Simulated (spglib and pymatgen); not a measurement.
The cell below is in an arbitrary setting: basis, origin, orientation and order of atoms are not standard.

```
CELL_PARAMETERS angstrom
      7.70339     0.00000     8.02040
     -7.70339    -4.74623    -8.02040
      7.70339     0.00000     0.00000
ATOMIC_POSITIONS crystal
  Pt 0.19695 0.58854 0.33106
  Pt 0.19695 0.08854 0.73212
  Pt 0.48363 0.08854 0.94544
  Pt 0.48363 0.58854 0.54438
  Sn 0.16527 0.58854 0.72495
  Sn 0.51531 0.08854 0.55155
  Sn 0.51531 0.58854 0.87491
  Sn 0.16527 0.08854 0.40159
  Sr 0.77238 0.08854 0.93614
  Sr 0.90820 0.08854 0.30032
  Sr 0.77238 0.58854 0.97618
  Sr 0.90820 0.58854 0.34036
```

Reduce this cell to its standard setting and name the space group.

Orthorhombic, point group mmm, Pearson symbol oP12; the primitive cell holds 12 atoms. Sites, in one of the equivalent choices of origin:

Space group Pnma (No. 62); a = 7.7034 Å, b = 4.7462 Å, c = 8.0204 Å, α = 90.00°, β = 90.00°, γ = 90.00°

```json
[
 {"atom": "Sr", "site": "4c", "symmetry": ".m.", "x": "0.0200", "y": "0.2500", "z": "0.3179"},
 {"atom": "Sn", "site": "4c", "symmetry": ".m.", "x": "0.1617", "y": "0.2500", "z": "0.9250"},
 {"atom": "Pt", "site": "4c", "symmetry": ".m.", "x": "0.2005", "y": "0.7500", "z": "0.1067"}
]
```

The structure is the DFT-relaxed one (GGA, GGA+U or r2SCAN) of Materials Project entry mp-20001. Analysis: spglib and pymatgen, 0.01 Å.
